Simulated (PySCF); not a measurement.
Mo(NH)(F)2(Cl)2 (Cl2F2HMoN), SMILES [NH]=[Mo]([F])([F])([Cl])[Cl], multiplicity 1.

The structure is a stationary point at B3LYP-D3(BJ)/def2-SVP. The multiplicity is an assumed one; other spin states were not compared. The def2 effective core potentials stand for the cores of Mo; spin–orbit coupling is left out.

The numbers are results of PBE/def2-TZVP (PySCF), not measurements.

Isolated molecule, no solvent.

Question: Estimate the frontier levels, gap, dipole moment and polarisability. (Estimate from the structure and the level; the computed values follow.)

Answer: 
| Property | Result |
|---|---|
| highest occupied level | -7.89 eV |
| lowest empty level | -5.37 eV |
| orbital gap | 2.52 eV |
| dipole moment | 2.90 D |
| quadrupole, principal values (traceless, Buckingham form, about the centre of nuclear charge) | -9.10, -5.94, 15.04 D·Å |
| mean static polarisability | 80.8 bohr³ (11.97 Å³) |
| polarisability, principal values | 60.8, 69.7, 111.9 bohr³ |
